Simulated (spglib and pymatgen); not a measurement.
Film: SmGeAu, P6₃mc (No. 186), a = b = 4.4346 Å, c = 7.7240 Å, α = β = 90.00°, γ = 120.00°.

Substrate: GaAs, F-43m (No. 216), a = b = c = 5.7502 Å, α = β = γ = 90.00°; face (111).

Question: How well do low-index faces of SmGeAu match GaAs (111)? Give a small common cell within about 3 % in length and 1 % in angle.

Answer: This is not unique; one that fits is lattice matching after Zur and McGill, cells up to 250 Å², about 3 % in length and 1 % in angle, strain as put on the film; geometry alone, chemistry at the interface ignored.

```tsv
film face	film meshes	substrate meshes	area (Å²)	side 1 (Å)	side 2 (Å)	angle (°)	strain 1 (%)	strain 2 (%)
(001)	13	16	229.1	16.26	16.26	60.0	+1.7	+1.7
(100)	none	–	–	–	–	–	–	–
(110)	none	–	–	–	–	–	–	–
(101)	6	16	229.1	14.09	17.72	66.6	+0.3	-0.2
```

GaAs: Structure: Materials Project mp-2534, relaxed with DFT.

Structure: Materials Project mp-1019101, relaxed with DFT. (spglib and pymatgen; tolerance 0.01 Å.)
